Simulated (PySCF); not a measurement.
Gas-phase reaction: InHCl2 + HCl = InCl3 + 2 H

Computed with PySCF (xtb for GFN2) and rigid-rotor harmonic-oscillator thermochemistry at 1 bar. † marks an energy on the PBE0/def2-TZVP geometry and frequencies; other levels use their own. CCSD(T) freezes the core. Open shells (unrestricted): H (multiplicity 2); the rest are closed-shell singlets. GFN2 has no spin-polarisation term. In: scalar-relativistic def2 core potential, no spin-orbit coupling. InHCl2: computed as isolated molecules; such fragments, hydroxides, amides, oligomers or adducts are transient or little studied in the gas. CCSD(T) isn't extrapolated to the basis-set limit.

BLYP/def2-TZVP† gives ΔH°(298 K) = 359 kJ.

**Question.** What do ωB97M-V/def2-TZVP†, CCSD(T)/def2-SVP†, GFN2-xTB give?

**Answer.** ωB97M-V/def2-TZVP†: 352 kJ; CCSD(T)/def2-SVP†: 331 kJ; GFN2-xTB: 411 kJ. For scale, ΔH°(298 K) is 359 kJ at this level, 352 kJ at ωB97M-V/def2-TZVP†, and runs from 247 to 411 kJ over the 18 levels computed.
